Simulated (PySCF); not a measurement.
Gas-phase reaction: 3 H3SiOH + 2 O3 ⇌ Si3O3 + 6 H2O

Method: PySCF energies plus ideal-gas RRHO corrections (1 bar). † marks an energy on the PBE0/def2-TZVP geometry and frequencies; other levels use their own. MP2 freezes the core. 6-31G* has spherical d functions here. All species are closed-shell singlets. B3LYP is the form with VWN-RPA correlation. H3SiOH, Si3O3: computed as isolated molecules; such fragments, hydroxides, amides, oligomers or adducts are transient or little studied in the gas. MP2 isn't extrapolated to the basis-set limit; its ΔH°(298 K) is -1477.1 kJ in def2-SVP and -1616.8 kJ in def2-TZVPP. The harmonic model lacks anharmonicity and excited electronic states, which grow with temperature; levels with a mode under 35 cm⁻¹ are left out. Strong static correlation: O3. Internal rotation in H3SiOH is treated as a harmonic vibration of one conformer, which makes the entropy rough. Soft modes under 120 cm⁻¹ make the harmonic entropy rough for Si3O3.

```tsv
level	ΔE electronic, kJ	ΔH°(298 K), kJ	ΔS°(298 K), J/K	ΔG°(1200 K), kJ
B3LYP/6-31G*	-1417	-1370	218	-1632
BLYP/def2-TZVP†	-1500	-1447	214	-1706
HF/def2-TZVP†	-1932	-1880	214	-2138
MP2/def2-SVP†	-1530	-1477	214	-1736
MP2/def2-TZVPP†	-1670	-1617	214	-1875
PBE/def2-TZVP†	-1466	-1413	214	-1671
PBE0/def2-QZVP†	-1669	-1616	214	-1875
r2SCAN/def2-TZVP†	-1531	-1478	214	-1737
LDA/def2-TZVP†	-1510	-1457	214	-1716
ωB97M-V/def2-TZVP†	-1715	-1662	214	-1921
```
ΔH° is lowest at HF/def2-TZVP† and highest at B3LYP/6-31G*. No reference value is set beside these.
